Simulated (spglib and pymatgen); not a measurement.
The cell below is in an arbitrary setting: basis, origin, orientation and order of atoms are not standard.

```yaml
crystal:
  lattice:
    - [5.47913, 0.00000, -15.58471]
    - [7.16566, -2.05744, 0.00000]
    - [-5.47913, -4.11488, 15.58471]
  atoms:
    - { symbol: Cu, position: [0.84544, 0.61954, 0.53029] }
    - { symbol: Cu, position: [0.36114, 0.98794, 0.34609] }
    - { symbol: Cu, position: [0.26734, 0.29034, 0.19489] }
    - { symbol: Cu, position: [0.78304, 0.65874, 0.01069] }
    - { symbol: Dy, position: [0.14914, 0.67554, 0.00229] }
    - { symbol: Dy, position: [0.02554, 0.82914, 0.42549] }
    - { symbol: Dy, position: [0.47934, 0.60274, 0.53869] }
    - { symbol: Dy, position: [0.60294, 0.44914, 0.11549] }
    - { symbol: K, position: [0.51214, 0.20454, 0.73779] }
    - { symbol: K, position: [0.11634, 0.07374, 0.80319] }
    - { symbol: Se, position: [0.31424, 0.13914, 0.77049] }
    - { symbol: Se, position: [0.75704, 0.40954, 0.63529] }
    - { symbol: Se, position: [0.87144, 0.86874, 0.90569] }
    - { symbol: Se, position: [0.07744, 0.35334, 0.16339] }
    - { symbol: Se, position: [0.44704, 0.42774, 0.12619] }
    - { symbol: Se, position: [0.18144, 0.85054, 0.41479] }
    - { symbol: Se, position: [0.71994, 0.53634, 0.07189] }
    - { symbol: Se, position: [0.90854, 0.74194, 0.46909] }
    - { symbol: Se, position: [0.55104, 0.92494, 0.37759] }
```

Question: Reduce this cell to its standard setting and name the space group.

Answer: Monoclinic, point group 2/m, Pearson symbol mS38; the primitive cell holds 19 atoms. Sites, in one of the equivalent choices of origin:

Space group C2/m (No. 12); a = 14.3313 Å, b = 4.1149 Å, c = 16.5198 Å, α = 90.00°, β = 109.37°, γ = 90.00°

```tsv
atom	site	symmetry	x	y	z
K	4i	m	0.0327	0.0000	0.2694
Dy	4i	m	0.2318	0.0000	0.1031
Dy	4i	m	0.3450	0.0000	0.4437
Cu	4i	m	0.4244	0.0000	0.0287
Cu	4i	m	0.2402	0.0000	0.7286
Se	4i	m	0.3648	0.5000	0.0780
Se	4i	m	0.1071	0.5000	0.1297
Se	4i	m	0.3557	0.0000	0.2771
Se	4i	m	0.3014	0.0000	0.6043
Se	2c	2/m	0.5000	0.5000	0.5000
```

Coordinates from mp-977368 of the Materials Project (computed, not measured). Worked out with spglib and pymatgen to 0.01 Å.
